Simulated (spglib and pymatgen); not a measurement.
# NiH2O2: a form to analyse

Space group C2 (No. 5); a = 5.4602 Å, b = 3.1534 Å, c = 4.6630 Å, α = γ = 90.00°, β = 90.58°

| atom | site | symmetry | x | y | z |
|---|---|---|---|---|---|
| Ni | 2a | 2 | 0.0000 | 0.9289 | 0.0000 |
| H | 4c | 1 | 0.1677 | 0.4467 | 0.4285 |
| O | 4c | 1 | 0.1677 | 0.4306 | 0.2203 |

Q: Which reflections appear in the electron diffraction pattern down [110]?

A: one of each Friedel pair, out to 0.86 1/Å (kinematic intensities, thin crystal, no double diffraction; above 0.5 % of the strongest):

| hkl | g (1/Å) | d (Å) | I (%) |
|---|---|---|---|
| 001 | 0.214 | 4.663 | 71 |
| 1 -1 0 | 0.366 | 2.731 | 11 |
| 1 -1 -1 | 0.423 | 2.362 | 1.8 |
| 1 -1 1 | 0.425 | 2.351 | 100 |
| 002 | 0.429 | 2.331 | 3.7 |
| 1 -1 -2 | 0.563 | 1.777 | 28 |
| 1 -1 2 | 0.565 | 1.769 | 44 |
| 003 | 0.643 | 1.554 | 4.2 |
| 2 -2 0 | 0.732 | 1.365 | 3.1 |
| 1 -1 -3 | 0.739 | 1.354 | 34 |
| 1 -1 3 | 0.742 | 1.348 | 6.5 |
| 2 -2 -1 | 0.762 | 1.312 | 33 |
| 2 -2 1 | 0.764 | 1.309 | 0.7 |
| 2 -2 -2 | 0.847 | 1.181 | 20 |
| 2 -2 2 | 0.851 | 1.176 | 12 |
| 004 | 0.858 | 1.166 | 20 |

Coordinates from mp-1275121 of the Materials Project (computed, not measured). (spglib and pymatgen; tolerance 0.01 Å.)
